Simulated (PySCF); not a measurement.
Precursor series Hf OH-NH2. Isolated molecules, 0 K electronic values unless said otherwise. One relaxed conformer stands for each flexible species; it need not be the lowest.

Level of theory: PBE-D3(BJ)/def2-TZVP // BP86-D3(BJ)/def2-SVP (PySCF). 

```tsv
species	coordination number	HOMO (eV)	mean distance from the central atom to its bonded neighbours (Å)
0 of 4 OH replaced by NH2	4	-6.71	[?]
2 of 4 OH replaced by NH2	4	-5.26	2.006
3 of 4 OH replaced by NH2 ([Hf(OH)(NH2)3])	[?]	-5.26	2.031
4 of 4 OH replaced by NH2 ([Hf(NH2)4])	[?]	-5.27	2.059
```

Question: What belongs in the gaps?

Answer: 
- 0 of 4 OH replaced by NH2, mean distance from the central atom to its bonded neighbours (Å): 1.942
- 3 of 4 OH replaced by NH2 ([Hf(OH)(NH2)3]), coordination number: 4
- 4 of 4 OH replaced by NH2 ([Hf(NH2)4]), coordination number: 4
